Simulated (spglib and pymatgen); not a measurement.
**LaGa in Cmcm**

```cif
data_Ga4La4
_chemical_formula_sum 'La4 Ga4'
_space_group_name_H-M_alt 'Cmcm'
_space_group_IT_number 63
_space_group_name_Hall '-C 2c 2'
_cell_length_a 4.59008
_cell_length_b 11.44361
_cell_length_c 4.25725
_cell_angle_alpha 90.000
_cell_angle_beta 90.000
_cell_angle_gamma 90.000
loop_
_atom_site_label
_atom_site_type_symbol
_atom_site_symmetry_multiplicity
_atom_site_Wyckoff_symbol
_atom_site_fract_x
_atom_site_fract_y
_atom_site_fract_z
_atom_site_occupancy
La1 La 4 c 0.00000 0.13954 0.25000 1
Ga1 Ga 4 c 0.00000 0.43278 0.25000 1
```

Decompose the zone-centre vibrations into irreducible representations and say which are IR or Raman active.

Point group mmm, 4 atoms in the primitive cell, 12 modes. Γ = 2Ag + 2B1g + 2B3g + 2B1u + 2B2u + 2B3u. Acoustic: B1u + B2u + B3u. IR active: B1u + B2u + B3u. Raman active: 2Ag + 2B1g + 2B3g. Silent: none. (Labels as in phonopy's character tables, standard setting.)

Can this crystal be polar, piezoelectric or chiral, and how many independent tensor components has it?


- Point group: mmm
- Centre of inversion: yes
- Chiral (Sohncke) group: no
- Spontaneous polarisation: forbidden
- Dielectric tensor: 3 independent; non-zero ε11, ε22, ε33
- Piezoelectric tensor: all zero
- Elastic tensor: 9 independent; non-zero C11, C12, C13, C22, C23, C33, C44, C55, C66

(Cartesian frame: a along x, b in the xy plane; Voigt indices.)

Structure: Materials Project mp-1002133, relaxed with DFT. By spglib and pymatgen, symprec 0.01 Å.
